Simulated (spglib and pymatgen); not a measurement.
Gd(CoGe)2: a form to analyse

```
CELL_PARAMETERS angstrom
     -1.97519     1.97519     5.04597
      1.97519    -1.97519     5.04597
      1.97519     1.97519    -5.04597
ATOMIC_POSITIONS crystal
  Gd 0.00000 0.00000 0.00000
  Co 0.25000 0.75000 0.50000
  Co 0.75000 0.25000 0.50000
  Ge 0.37005 0.37005 0.00000
  Ge 0.62995 0.62995 0.00000
```

Give the reciprocal lattice vectors (with 2π) and the volume of the Brillouin zone.

rows in 1/Å:
```
0.0000  1.5905  0.6226
1.5905  0.0000  0.6226
1.5905  1.5905  0.0000
```

Zone volume 3.150 Å⁻³.

How many irreducible k-points remain of a Γ-centred 15×15×15 mesh, with time reversal?

288 of 3375.

Structure: Materials Project mp-542988, relaxed with DFT. Analysis: spglib and pymatgen, 0.01 Å.
